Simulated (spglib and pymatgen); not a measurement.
A powder of Ca(AgO2)2 is tetragonal.

Simulated powder pattern, Ag Kα, λ = 0.560885 Å (kinematic, ideal powder, no thermal factors, no anomalous dispersion; the 18 strongest lines at most, above 1 %, up to 2θ = 30°):

```json
[
 {"2θ (°)": "6.28", "I/Imax (%)": "77"},
 {"2θ (°)": "11.01", "I/Imax (%)": "45"},
 {"2θ (°)": "12.53", "I/Imax (%)": "100"},
 {"2θ (°)": "12.58", "I/Imax (%)": "99"},
 {"2θ (°)": "12.79", "I/Imax (%)": "14"},
 {"2θ (°)": "15.34", "I/Imax (%)": "18"},
 {"2θ (°)": "15.47", "I/Imax (%)": "11"},
 {"2θ (°)": "16.91", "I/Imax (%)": "25"},
 {"2θ (°)": "18.92", "I/Imax (%)": "20"},
 {"2θ (°)": "19.85", "I/Imax (%)": "22"},
 {"2θ (°)": "20.02", "I/Imax (%)": "42"},
 {"2θ (°)": "20.12", "I/Imax (%)": "10"},
 {"2θ (°)": "21.76", "I/Imax (%)": "14"},
 {"2θ (°)": "22.13", "I/Imax (%)": "24"},
 {"2θ (°)": "24.45", "I/Imax (%)": "11"},
 {"2θ (°)": "25.21", "I/Imax (%)": "31"},
 {"2θ (°)": "25.61", "I/Imax (%)": "11"},
 {"2θ (°)": "28.99", "I/Imax (%)": "11"}
]
```

**Question.** Assign Miller indices and find the cell.

**Answer.** Centring I, a = 5.944 Å, b = 5.944 Å, c = 10.070 Å, α = 90.00°, β = 90.00°, γ = 90.00°. Lines: 6.28° (101), 11.01° (103), 12.53° (211)+(121), 12.58° (202), 12.79° (004), 15.34° (220), 15.47° (123)+(213), 16.91° (105), 18.92° (303), 19.85° (321)+(231), 20.02° (224), 20.12° (125)+(215), 21.76° (400), 22.13° (206), 24.45° (143)+(413), 25.21° (242)+(422), 25.61° (127)+(217), 28.99° (343)+(433). The structure behind the pattern has space group I4₁/a, origin choice 1 (No. 88); the lines alone need not fix it.

Coordinates from mp-1047036 of the Materials Project (computed, not measured). By spglib and pymatgen, symprec 0.01 Å.
